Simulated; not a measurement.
Unnamed-code run on ZnBr2 (R-3m, 3 atoms in the cell): self-consistent single point.

Method of the run: HSE06, default PAW files made with PBE (plane waves; the unnamed code).

```
CELL_PARAMETERS angstrom
      1.93438     1.11682     7.46821
     -1.93438     1.11682     7.46821
      0.00000    -2.23363     7.46821
ATOMIC_POSITIONS crystal
  Zn 0.00000 0.00000 0.00000
  Br 0.26632 0.26632 0.26632
  Br 0.73368 0.73368 0.73368
```

Reference input (self-consistent single point, DFT, HSE06, plane waves, default PAW files made with PBE): basis.ecutwfc = 420 eV; kpoints.mp_grid.grid = 4 4 4; hamiltonian.xc = hse06; hamiltonian.pseudopotentials = {kind: paw} (the program's default PAW files); scf.occupations.method = gaussian; scf.occupations.width = 0.05 eV. This run's input differs from it in these lines:

Input for the unnamed code:
```diff
@@ -10,3 +10,3 @@
 basis:
-  ecutwfc: 420.0 eV
+  ecutwfc: 485.0 eV
 kpoints:
```

The program printed (abridged):

```
   [... inner SCF lines left out ...]
SCF 1 stopped early in 2 iterations: F = -8887.811725 eV  dr2 = 3.16e-4
Functional: x = pbe(κ = 0.804, μ = 0.2195149727645171) + 0.25 (exact − pbe) at short range (hse, ω = 0.20786987370883472 Å⁻¹), c = pbe(β = 0.06672455060314922); HSE06 as pw.x's `hse` composes it (authors' and Libxc's form: `xc: wpbeh`)
Exchange kernel: α = 0.2500, screened, ω = 0.2079 Å⁻¹, Wigner–Seitz truncation, v(0) = 1032.9558 eV·Å³, q-mesh 4×4×4, nearest image of the exchange supercell L = 15.48 Å, pair-density grid 24×24×54, without the augmentation charges, whose exchange [...]
SCF 2 stopped early in 6 iterations: F = -8891.748052 eV  dr2 = 4.15e-6
hybrid outer 1: dexx = +1.628e-2 eV, tail = 5.85e-5 eV
Exchange kernel: α = 0.2500, screened, ω = 0.2079 Å⁻¹, Wigner–Seitz truncation, v(0) = 1032.9558 eV·Å³, q-mesh 4×4×4, nearest image of the exchange supercell L = 15.48 Å, pair-density grid 24×24×54, without the augmentation charges, whose exchange [...]
SCF 3 converged in 5 iterations: F = -8891.747699 eV  dr2 = 1.14e-9
hybrid outer 2: dexx = +1.177e-6 eV, tail = 2.31e-8 eV, Δε = 6.95e-3 eV (about 1.58e-4 eV left of the loop's levels), ΔF = 3.74e-3 eV/Å (tail 6.80e-4)
hybrid SCF converged: 2 outer / 11 inner (+2 warm-up), last move |dexx| = 1.18e-6 eV, tail = 2.31e-8 eV
Stability not checked (fock_operator)
Free energy (F): -8891.747699 eV
Frozen-core exchange: fock
Internal energy: -8891.747699 eV  (E = F + TS)
E sigma→0 (E₀):  -8891.747699 eV
Fermi energy:    2.483291 eV
--- Forces (eV/Å), atoms counted from 1 ---
  atom   1  Zn    -0.00000000     0.00000000    -0.00000000
  atom   2  Br     0.00000000    -0.00000000     0.42163783
  atom   3  Br    -0.00000000     0.00000000    -0.42163783
--- Stress (GPa, compression-positive) ---
       -2.469859       0.000000       0.000000
        0.000000      -2.469859       0.000000
        0.000000       0.000000      -2.142582
  P = ⅓ Tr σ = -2.3608 GPa (-23.608 kbar)
  The stress holds the Pulay correction. Without it, at fixed plane waves, as pw.x and ABINIT print it: P = -2.4000 GPa
```

The run converged, with 13 iterations in all over 3 SCF loops. Against the reference run the free energy drops by 2.9 meV/atom, the pressure stays at -2.36 GPa, the largest force hardly changes (0.421 to 0.422 eV/Å) and the gap on the mesh hardly changes (4.391 to 4.392 eV).

The starting cell comes from a database of computed structures (which also holds hypothetical and non-ambient phases and stackings), without a prior relaxation at this level. Its lattice was rescaled by a random factor within 2.5 % of one. The unnamed code's pressure includes its estimate of the finite-basis (Pulay) stress.

Cost on one core of a shared machine: roughly 2 min.
